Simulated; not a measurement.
This singlet lies 0.92 eV below the relaxed triplet at the level frozen-core CCSD(T)/aug-cc-pVDZ // PBE0-D3(BJ)/def2-TZVPD.

Species: CHAlFO, SMILES `O=[CH][Al-][F]` (lower singlet; O–C–Al–F torsion 115°) (charge -1, multiplicity 1).

Task: Give a relaxed geometry from PBE0-D3(BJ)/def2-TZVPD run with an electronic-structure code.

Result: This is not unique; one that fits is the end point of this relaxation, one of several conformers (outside a Z-matrix the atoms follow the SMILES, hydrogens last).
Z-matrix (Å, degrees):
```
C
O 1 1.2210
H 1 1.1551 2 114.44
Al 1 2.1218 3 116.18 2 175.19
F 4 1.7270 1 96.31 3 70.28
```
